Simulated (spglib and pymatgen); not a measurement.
## In₆Se₇ in P2₁

```cif
data_In12Se14
_chemical_formula_sum 'In12 Se14'
_space_group_name_H-M_alt 'P21'
_space_group_IT_number 4
_space_group_name_Hall 'P 2yb'
_cell_length_a 9.61999
_cell_length_b 4.13433
_cell_length_c 18.02767
_cell_angle_alpha 90.000
_cell_angle_beta 100.911
_cell_angle_gamma 90.000
loop_
_atom_site_label
_atom_site_type_symbol
_atom_site_symmetry_multiplicity
_atom_site_Wyckoff_symbol
_atom_site_fract_x
_atom_site_fract_y
_atom_site_fract_z
_atom_site_occupancy
In1 In 2 a 0.47370 0.74330 0.27200 1
In2 In 2 a 0.67170 0.24860 0.53380 1
In3 In 2 a 0.01570 0.75300 0.60400 1
In4 In 2 a 0.35270 0.25470 0.04700 1
In5 In 2 a 0.06880 0.75420 0.12420 1
In6 In 2 a 0.18080 0.25500 0.81310 1
Se1 Se 2 a 0.75930 0.25410 0.27310 1
Se2 Se 2 a 0.24620 0.25360 0.17960 1
Se3 Se 2 a 0.47010 0.24650 0.40730 1
Se4 Se 2 a 0.55610 0.75570 0.09190 1
Se5 Se 2 a 0.12090 0.75120 0.34190 1
Se6 Se 2 a 0.83580 0.25310 0.00620 1
Se7 Se 2 a 0.16910 0.24180 0.53200 1
```

### Question
Decompose the zone-centre vibrations into irreducible representations and say which are IR or Raman active.

### Answer
Point group 2, 26 atoms in the primitive cell, 78 modes. Γ = 39A + 39B. Acoustic: A + 2B. IR active: 38A + 37B. Raman active: 38A + 37B. Silent: none. (Labels as in phonopy's character tables, standard setting.)

The structure is the DFT-relaxed one (GGA, GGA+U or r2SCAN) of Materials Project entry mp-567596. By spglib and pymatgen, symprec 0.01 Å.
